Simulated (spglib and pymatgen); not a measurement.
# YbB4: one structure

```
YbB4
1.0
    7.12275     0.00000     0.00000
    0.00000     7.12275     0.00000
    0.00000     0.00000     4.07439
Yb B
4 16
Direct
  0.81536   0.31536   0.00000
  0.18464   0.68464   0.00000
  0.68464   0.81536   0.00000
  0.31536   0.18464   0.00000
  0.50000   0.50000   0.79515
  0.50000   0.50000   0.20485
  0.00000   0.00000   0.20485
  0.00000   0.00000   0.79515
  0.91471   0.58529   0.50000
  0.08529   0.41471   0.50000
  0.41471   0.91471   0.50000
  0.58529   0.08529   0.50000
  0.67563   0.53660   0.50000
  0.32437   0.46340   0.50000
  0.46340   0.67563   0.50000
  0.53660   0.32437   0.50000
  0.17563   0.96340   0.50000
  0.82437   0.03660   0.50000
  0.96340   0.82437   0.50000
  0.03660   0.17563   0.50000
```

Task: Find the space group, the conventional cell and the occupied Wyckoff positions.

Result: Tetragonal, point group 4/mmm, Pearson symbol tP20; the primitive cell holds 20 atoms. Sites, in one of the equivalent choices of origin:

Space group P4/mbm (No. 127); a = 7.1227 Å, b = 7.1227 Å, c = 4.0744 Å, α = 90.00°, β = 90.00°, γ = 90.00°

| atom | site | symmetry | x | y | z |
|---|---|---|---|---|---|
| Yb | 4g | m.2m | 0.3154 | 0.1846 | 0.0000 |
| B | 4e | 4.. | 0.0000 | 0.0000 | 0.2048 |
| B | 4h | m.2m | 0.0853 | 0.4147 | 0.5000 |
| B | 8j | m.. | 0.0366 | 0.1756 | 0.5000 |

The structure is the DFT-relaxed one (GGA, GGA+U or r2SCAN) of Materials Project entry mp-1189298. By spglib and pymatgen, symprec 0.01 Å.
